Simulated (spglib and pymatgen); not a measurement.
Space group Cmcm (No. 63); a = 3.858 Å, b = 15.092 Å, c = 3.792 Å, α = β = γ = 90.00°

```
atom  site  symmetry       x       y       z
----  ----  --------  ------  ------  ------
Sc      4c       m2m  0.0000  0.1032  0.7500
Ge      4c       m2m  0.0000  0.5554  0.2500
Ge      4c       m2m  0.0000  0.2521  0.2500
```

Q: List all atoms of the conventional cell.

A: 12 atoms, in fractional coordinates:

```json
[
 {"atom": "Sc", "x": "0.0000", "y": "0.1032", "z": "0.7500"},
 {"atom": "Sc", "x": "0.0000", "y": "0.8968", "z": "0.2500"},
 {"atom": "Sc", "x": "0.5000", "y": "0.3968", "z": "0.2500"},
 {"atom": "Sc", "x": "0.5000", "y": "0.6032", "z": "0.7500"},
 {"atom": "Ge", "x": "0.0000", "y": "0.4446", "z": "0.7500"},
 {"atom": "Ge", "x": "0.0000", "y": "0.5554", "z": "0.2500"},
 {"atom": "Ge", "x": "0.5000", "y": "0.0554", "z": "0.2500"},
 {"atom": "Ge", "x": "0.5000", "y": "0.9446", "z": "0.7500"},
 {"atom": "Ge", "x": "0.0000", "y": "0.2521", "z": "0.2500"},
 {"atom": "Ge", "x": "0.0000", "y": "0.7479", "z": "0.7500"},
 {"atom": "Ge", "x": "0.5000", "y": "0.2479", "z": "0.7500"},
 {"atom": "Ge", "x": "0.5000", "y": "0.7521", "z": "0.2500"}
]
```

The structure is the DFT-relaxed one (GGA, GGA+U or r2SCAN) of Materials Project entry mp-10212. Analysis: spglib and pymatgen, 0.01 Å.
